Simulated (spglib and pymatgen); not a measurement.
La₂MgTiO₆ in R-3

Space group R-3, hexagonal axes (No. 148); a = 5.6339 Å, b = 5.6339 Å, c = 13.5822 Å, α = 90.00°, β = 90.00°, γ = 120.00°

```tsv
atom	site	symmetry	x	y	z
La	6c	3.	0.0000	0.0000	0.2496
Mg	3b	-3.	0.0000	0.0000	0.5000
Ti	3a	-3.	0.0000	0.0000	0.0000
O	18f	1	0.2349	0.3228	0.0821
```

Q: Generate every atomic position in the conventional cell.

A: 30 atoms, in fractional coordinates:

```tsv
atom	x	y	z
La	0.0000	0.0000	0.2496
La	0.0000	0.0000	0.7504
La	0.3333	0.6667	0.4171
La	0.3333	0.6667	0.9163
La	0.6667	0.3333	0.0837
La	0.6667	0.3333	0.5829
Mg	0.0000	0.0000	0.5000
Mg	0.3333	0.6667	0.1667
Mg	0.6667	0.3333	0.8333
Ti	0.0000	0.0000	0.0000
Ti	0.3333	0.6667	0.6667
Ti	0.6667	0.3333	0.3333
O	0.0105	0.5788	0.7488
O	0.0879	0.7651	0.0821
O	0.0984	0.3439	0.5846
O	0.2349	0.3228	0.0821
O	0.2454	0.9016	0.5846
O	0.3228	0.0879	0.9179
O	0.3439	0.2454	0.4154
O	0.4212	0.4318	0.7488
O	0.4318	0.0105	0.2512
O	0.5682	0.9895	0.7488
O	0.5788	0.5682	0.2512
O	0.6561	0.7546	0.5846
O	0.6772	0.9121	0.0821
O	0.7546	0.0984	0.4154
O	0.7651	0.6772	0.9179
O	0.9016	0.6561	0.4154
O	0.9121	0.2349	0.9179
O	0.9895	0.4212	0.2512
```

Coordinates from mp-1412249 of the Materials Project (computed, not measured). Analysis: spglib and pymatgen, 0.01 Å.
